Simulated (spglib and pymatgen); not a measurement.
```cif
data_Ca4O16Se6
_chemical_formula_sum 'Ca4 Se6 O16'
_space_group_name_H-M_alt 'P-1'
_space_group_IT_number 2
_space_group_name_Hall '-P 1'
_cell_length_a 5.52448
_cell_length_b 8.23969
_cell_length_c 8.72755
_cell_angle_alpha 92.606
_cell_angle_beta 95.999
_cell_angle_gamma 97.211
loop_
_atom_site_label
_atom_site_type_symbol
_atom_site_symmetry_multiplicity
_atom_site_Wyckoff_symbol
_atom_site_fract_x
_atom_site_fract_y
_atom_site_fract_z
_atom_site_occupancy
Ca1 Ca 2 i 0.29180 0.16060 0.96130 1
Ca2 Ca 2 i 0.75790 0.04420 0.65260 1
Se1 Se 2 i 0.82340 0.19160 0.23890 1
Se2 Se 2 i 0.22630 0.55630 0.18310 1
Se3 Se 2 i 0.27430 0.32380 0.57770 1
O1 O 2 i 0.45150 0.18560 0.52060 1
O2 O 2 i 0.13210 0.23400 0.71940 1
O3 O 2 i 0.50490 0.52160 0.31220 1
O4 O 2 i 0.31750 0.74640 0.13060 1
O5 O 2 i 0.25190 0.42740 0.03700 1
O6 O 2 i 0.91270 0.12890 0.41620 1
O7 O 2 i 0.54770 0.07360 0.17910 1
O8 O 2 i 0.00900 0.08280 0.13960 1
```

Problem. Which lines does a powder of this crystal give with Mo Kα radiation (λ = 0.71073 Å)?

Solution. Simulated powder pattern, Mo Kα, λ = 0.71073 Å (kinematic, ideal powder, no thermal factors, no anomalous dispersion; the 30 strongest lines at most, above 1 %, up to 2θ = 45°):

```tsv
2θ (°)	d (Å)	I/Imax (%)	hkl
9.40	4.339	54	(-1 1 1)
9.41	4.332	9.0	(002)
10.79	3.779	45	(0 -2 1)
11.30	3.610	11	(021)
12.51	3.263	63	(-1 2 1)
12.58	3.242	100	(1 1 -2)
12.67	3.221	22	(102)
13.04	3.128	71	(1 -1 2)
14.55	2.806	63	(121)
15.00	2.723	36	(200)
15.17	2.692	8.8	(1 -2 2)+(2 -1 0)
15.28	2.673	27	(013)
15.47	2.640	18	(0 -3 1)
16.01	2.552	12	(-1 1 3)+(031)
16.30	2.507	9.2	(2 -1 1)
16.43	2.487	12	(210)
17.85	2.290	11	(2 -2 1)
19.83	2.064	19	(-2 1 3)+(2 -3 0)
20.56	1.991	11	(2 -3 1)
20.87	1.962	22	(0 -2 4)
22.61	1.813	23	(2 3 -1)
22.71	1.805	13	(042)
23.00	1.782	19	(213)
24.03	1.707	8.2	(-1 0 5)
24.54	1.672	8.2	(3 1 -2)
25.32	1.621	7.7	(2 2 -4)+(0 -5 1)
25.42	1.615	12	(1 4 -3)+(-3 1 3)
25.65	1.601	10.0	(105)
26.94	1.526	8.1	(321)
27.23	1.510	12	(134)+(150)
```

Structure: Materials Project mp-28535, relaxed with DFT. Worked out with spglib and pymatgen to 0.01 Å.
